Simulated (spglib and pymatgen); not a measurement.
NaFe(SeO₄)₂: monoclinic, a = 8.3951 Å, b = 5.5239 Å, c = 7.3186 Å, α = 90.00°, β = 91.84°, γ = 90.00°.

**Question.** Compute d for (011) and (-1 2 1) and their interplanar angle.

**Answer.** d(011) = 4.408 Å, d(-1 2 1) = 2.477 Å, angle between normals 23.9°; both lie in the zone [-1 -1 1].

**Question.** Compute d for (1 -1 2) and (0 -1 3) and their interplanar angle.

**Answer.** d(1 -1 2) = 2.842 Å, d(0 -1 3) = 2.231 Å, angle between normals 21.8°; both lie in the zone [-1 -3 -1].

**Question.** Give the spacings of the planes (-2 3 0) and (100) and the angle between them.

**Answer.** d(-2 3 0) = 1.686 Å, d(100) = 8.391 Å, angle between normals 113.7°; both lie in the zone [0 0 -1].

Structure: Materials Project mp-561519, relaxed with DFT. Analysis: spglib and pymatgen, 0.01 Å.
